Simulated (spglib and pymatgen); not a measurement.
Total pair distribution g(r) of the ideal crystal, all pairs weighted alike, broadened by a Gaussian of σ = 0.08 Å:

```
r (Å) | g(r)
      1.7 |  0.00
      1.8 |  0.02
      1.9 | ### 0.31
      2.0 | ############## 1.60
      2.1 | ############################## 3.33
      2.2 | ######################### 2.73
      2.3 | ######## 0.91
      2.4 | #### 0.44
      2.5 | ######### 1.03
      2.6 | ########## 1.12
      2.7 | ############ 1.32
      2.8 | ############# 1.39
      2.9 | ####### 0.77
      3.0 | #### 0.48
      3.1 | #### 0.42
      3.2 | #### 0.45
      3.3 | ######## 0.88
      3.4 | ############# 1.48
      3.5 | ############ 1.37
      3.6 | ######### 0.94
      3.7 | ######### 1.00
      3.8 | ######## 0.86
      3.9 | ######### 0.99
      4.0 | ########### 1.18
      4.1 | ############## 1.54
      4.2 | ############## 1.54
      4.3 | ####### 0.74
      4.4 | ####### 0.75
      4.5 | ######## 0.84
      4.6 | ###### 0.65
      4.7 | ######## 0.85
      4.8 | ######### 0.97
      4.9 | ####### 0.74
      5.0 | ########## 1.11
      5.1 | ########### 1.23
      5.2 | ########### 1.18
      5.3 | ######### 1.03
      5.4 | ####### 0.74
      5.5 | ####### 0.79
      5.6 | ############ 1.33
      5.7 | ############### 1.62
      5.8 | ######### 1.00
      5.9 | ##### 0.58
      6.0 | ####### 0.79
```

**Question.** To which candidate does the pair distribution belong?
A) Hf3Ge, P4₂/n, origin choice 1 (No. 86), a = b = 10.9174 Å, c = 5.4062 Å, α = β = γ = 90.00°
B) HfPd3, Pm-3m (No. 221), a = b = c = 3.9786 Å, α = β = γ = 90.00°
C) HfO2, Pca2₁ (No. 29), a = 5.2195 Å, b = 5.0048 Å, c = 5.0327 Å, α = β = γ = 90.00°
D) Ta2O5, P2/m (No. 10), a = 3.8414 Å, b = 3.8627 Å, c = 6.7776 Å, α = γ = 90.00°, β = 105.57°

**Answer.** C, HfO2, Pca2₁ (No. 29), a = 5.2195 Å, b = 5.0048 Å, c = 5.0327 Å, α = β = γ = 90.00°

Other candidates: HfPd3, DFT-relaxed, Materials Project mp-1007656; Ta2O5, DFT-relaxed, Materials Project mp-1238961; Hf3Ge, DFT-relaxed, Materials Project mp-1202616.

Structure: Materials Project mp-685097, relaxed with DFT. Analysis: spglib and pymatgen, 0.01 Å.
